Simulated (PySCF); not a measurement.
Gas-phase reaction: 4 C2H5F + 2 C3H6 (cyclic) → C2F4 + 4 C3H8

Computed with PySCF and rigid-rotor harmonic-oscillator thermochemistry at 1 bar. † marks an energy on the PBE0/def2-TZVP geometry and frequencies; other levels use their own. MP2 and CCSD(T) freeze the core. 6-31G* has spherical d functions here. All species are closed-shell singlets. B3LYP is the form with VWN-RPA correlation. MP2 isn't extrapolated to the basis-set limit. CCSD(T) isn't extrapolated to the basis-set limit.

```csv
level,"ΔH°(298 K), kJ"
B3LYP/6-31G*,-159
CCSD(T)/def2-TZVPP†,[?]
HF/def2-TZVP†,[?]
MP2/def2-TZVPP†,[?]
PBE0/def2-TZVP,-110
r2SCAN/def2-TZVP†,-121
```

### Question
Fill in the missing entries.

### Answer

- CCSD(T)/def2-TZVPP†, ΔH°(298 K), kJ: -116
- HF/def2-TZVP†, ΔH°(298 K), kJ: -84
- MP2/def2-TZVPP†, ΔH°(298 K), kJ: -105
